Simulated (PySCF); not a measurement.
Gas-phase reaction: 2 In(CH3)3 ⇌ 2 InH + C3H4 (allene) + 3 CH4

Computed with PySCF and rigid-rotor harmonic-oscillator thermochemistry at 1 bar. † marks an energy on the PBE0/def2-TZVP geometry and frequencies; other levels use their own. All species are closed-shell singlets. In: scalar-relativistic def2 core potential, no spin-orbit coupling. InH: computed as isolated molecules; such fragments, hydroxides, amides, oligomers or adducts are transient or little studied in the gas.

PBE0/def2-SVP† gives ΔH°(298 K) = 201 kJ.

Problem. What do PBE0/def2-TZVP, BLYP/def2-TZVP†, LDA/def2-TZVP† give?

Solution. PBE0/def2-TZVP: 219 kJ; BLYP/def2-TZVP†: 72 kJ; LDA/def2-TZVP†: 311 kJ. For scale, ΔH°(298 K) is 201 kJ at this level, 227 kJ at ωB97M-V/def2-TZVP†, and runs from 72 to 311 kJ over the 15 levels computed.
